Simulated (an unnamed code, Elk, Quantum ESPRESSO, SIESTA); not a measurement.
# Code comparison for LuPt₃ (P1, 4 atoms in the cell)

Self-consistent single point, at a second geometry (lattice scaled by 0.98). First geometry:

```
LuPt3
1.0
    4.04579     0.00000     0.00000
    0.00000     4.04579     0.00000
    0.00000     0.00000     4.04579
Lu Pt
1 3
Direct
  0.01434   0.98671   0.02082
  0.96532   0.49907   0.51282
  0.49506   0.00942   0.47420
  0.52528   0.50479   0.99216
```

Shared settings, as the unnamed code writes them: kpoints.mp_grid.grid = 5 5 5; scf.occupations.method = fermi_dirac; scf.occupations.width = 0.01 Ry. Potentials and cutoffs stand in the table.

```
code                                                                                                                                      model  ΔF from the first geometry (meV/atom)  pressure (GPa)  largest force (eV/Å)       cutoff
----------------  -----------------------------------------------------------------------------------------------------------------------------  -------------------------------------  --------------  --------------------  -----------
unnamed                                                                                                         PBEsol, PAW files made with PBE                                   46.4           15.25                 2.374      30.9 Ry
Quantum ESPRESSO                                                                             PBEsol, PSlibrary ultrasoft (PBE) pseudopotentials                                   36.9           13.56                 2.591        50 Ry
SIESTA            GGA PBEsol, numerical atomic orbitals DZP, PseudoDojo PBEsol standard norm-conserving potentials (rewritten from UPF to PSML)                                   46.9           15.74                 2.731  grid 300 Ry
Elk                                                             PBEsol, all-electron FP-LAPW, Elk's shipped species files, default APW+lo basis                                   37.5               –                     –     rgkmax 7
```

Size of the force on each atom (eV/Å): Sizes of forces hide their directions.

```
code                Lu1    Pt2    Pt3    Pt4
----------------  -----  -----  -----  -----
unnamed           1.573  2.374  1.754  1.973
Quantum ESPRESSO  1.438  2.591  1.684  2.053
SIESTA            1.614  2.731  1.900  2.267
```

A dash marks a value that a program does not give, or that is left out as unsure.

On the unnamed code's run: spin-orbit coupling is off. Spin polarisation is off.

The spread over the programs that give each value: ΔF from the first geometry within 10.0 meV/atom; pressure within 2.18 GPa; largest force within 0.357 eV/Å.

SIESTA uses small atom-centred bases, whose incompleteness enters pressures, forces and empty levels differently from a plane-wave cutoff. Elk treats all electrons, but the usual bases taken here (sphere radii, linearisation, local orbitals, empty states) were not tested for convergence, so the values are no reference for the others. The unnamed code's pressure is given at a fixed set of plane waves, as the other plane-wave codes print theirs; with its correction for the finite basis it is 15.35 GPa. In the pressure, SIESTA (by 1.33) lies more than 1 GPa from the median of the plane-wave programs.

The starting cell comes from a database of computed structures (which also holds hypothetical and non-ambient phases and stackings), without a prior relaxation at this level. Its atoms were displaced at random from the sites of space group no. 221. For this run, on top of that: lattice scaled by 0.98.

Left out of this page: CP2K (unsound by tests on forces, stress, charge or solver warnings).

Keys are those of the unnamed code.
